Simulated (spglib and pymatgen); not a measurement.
Y₂MgSe₄: one structure

A powder of Y$_{2}$MgSe$_{4}$ is cubic.

Simulated powder pattern, Cu Kα, λ = 1.54184 Å (kinematic, ideal powder, no thermal factors, no anomalous dispersion; the 18 strongest lines at most, above 1 %, up to 2θ = 90°):

```
2θ (°)  I/Imax (%)
------  ----------
13.18           33
25.39           32
26.54           17
30.74          100
40.28           18
44.02           90
46.15          8.4
51.50          4.5
52.14          6.9
54.65           25
56.48          5.4
61.18          7.0
64.02           14
70.03          5.1
72.68           32
78.40          4.6
80.96           29
86.53          5.8
```

What lattice and cell parameters give these lines?

With 1/d² = (h² + k² + l²)/a², the values of sin²θ stand in the ratios 3 : 11 : 12 : 16 : 27 : 32 : 35 : 43 : 44 : 48 : 51 : 59 : 64 : 75 : 80 : 91 : 96 : 107. Centring F, a = b = c = 11.636 Å, α = β = γ = 90.00°. Lines: 13.18° (111), 25.39° (311), 26.54° (222), 30.74° (400), 40.28° (511)+(333), 44.02° (440), 46.15° (531), 51.50° (533), 52.14° (622), 54.65° (444), 56.48° (551)+(711), 61.18° (553)+(731), 64.02° (800), 70.03° (751)+(555), 72.68° (840), 78.40° (931), 80.96° (844), 86.53° (951)+(773). The structure behind the pattern has space group Fd-3m, origin choice 1 (No. 227); the lines alone need not fix it.

Coordinates from mp-15803 of the Materials Project (computed, not measured). By spglib and pymatgen, symprec 0.01 Å.
